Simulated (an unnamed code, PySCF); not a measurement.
C₂HF₄, SMILES F[C](F)C(F)F (connectivity only; charge and spin as stated), charge +1, multiplicity 1. Atoms are numbered in the order given.

```xyz
7

F      1.3847    -0.0902     1.0561
C      0.7478     0.0210     0.0000
F      1.3847    -0.0902    -1.0561
C     -0.7734     0.3598     0.0000
F     -1.2867    -0.1588     1.1024
F     -1.2867    -0.1588    -1.1024
H     -0.8491     1.4723     0.0000
```
Charge +1, spin multiplicity 1.

The structure is a stationary point at B3LYP-D3(BJ)/def2-SVP. The multiplicity is an assumed one; other spin states were not compared. The isomer is the one that the SMILES or the coordinates give; other isomers of the formula were not compared. One conformer was computed; it need not be the lowest.

Two levels are set side by side: PBE-D3(BJ)/def2-SVP (unnamed code) and B3LYP-D3(BJ)/def2-SVP (unnamed code). Each level has its own optimised geometry; the coordinates shown are those of the second. Frequencies come from the Hessian of PySCF at each geometry. Differences are taken from unrounded values.

| quantity | B3LYP-D3(BJ) |
|---|---|
| mean bond length (Å) | 1.299 |
| bond F1–C2 (Å) | 1.238 |
| bond C2–F3 (Å) | 1.238 |
| bond C2–C4 (Å) | 1.558 |
| bond C4–F5 (Å) | 1.322 |
| bond C4–F6 (Å) | 1.322 |
| bond C4–H7 (Å) | 1.115 |
| highest harmonic wavenumber (cm⁻¹) | 2979 |
| mean harmonic wavenumber (cm⁻¹) | 993 |
| zero-point energy (kcal/mol) | 21.30 |

### Question
What does PBE-D3(BJ) give, and how far is it from B3LYP-D3(BJ)? (An estimate is asked for; the answer gives what the named calculation found.)

### Answer

```tsv
quantity	PBE-D3(BJ)	PBE-D3(BJ) minus B3LYP-D3(BJ)
mean bond length (Å)	1.308	0.009
bond F1–C2 (Å)	1.251	0.012
bond C2–F3 (Å)	1.251	0.012
bond C2–C4 (Å)	1.557	-0.002
bond C4–F5 (Å)	1.329	0.007
bond C4–F6 (Å)	1.329	0.007
bond C4–H7 (Å)	1.129	0.014
highest harmonic wavenumber (cm⁻¹)	2848	-131
mean harmonic wavenumber (cm⁻¹)	952	-42
zero-point energy (kcal/mol)	20.40	-0.89
```

Exact exchange shortens and stiffens bonds; PBE has none. Differences between two approximate levels are no errors against the true value.
